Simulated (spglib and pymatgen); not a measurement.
# BaAsPd: a form to analyse

```
BaAsPd
1.0
    4.36912     0.00000     0.00000
   -2.18456     3.78377     0.00000
    0.00000     0.00000     4.79357
Ba As Pd
1 1 1
Direct
  0.00000   0.00000   0.00000
  0.66667   0.33333   0.50000
  0.33333   0.66667   0.50000
```

Task: Compute the reciprocal basis b1, b2, b3 (a_i·b_j = 2π δ_ij).

Result: rows in 1/Å:
```
1.4381  0.8303  0.0000
0.0000  1.6606  0.0000
0.0000  0.0000  1.3108
```

Zone volume 3.130 Å⁻³.

Task: How many irreducible k-points remain of a Γ-centred 9×9×7 mesh, with time reversal?

Result: 48 of 567.

Task: Which high-symmetry points and path would a band plot use?

Result: Several could match; the one computed here: the path of Hinuma et al. (seekpath, lattice type hP2): Γ–M, M–K, K–Γ, Γ–A, A–L, L–H, H–A, L–M, H–K.

```
point      k1      k2      k3
-----  ------  ------  ------
Γ      0.0000  0.0000  0.0000
M      0.5000  0.0000  0.0000
K      0.3333  0.3333  0.0000
A      0.0000  0.0000  0.5000
L      0.5000  0.0000  0.5000
H      0.3333  0.3333  0.5000
```

Coordinates from mp-9744 of the Materials Project (computed, not measured). Worked out with spglib and pymatgen to 0.01 Å.
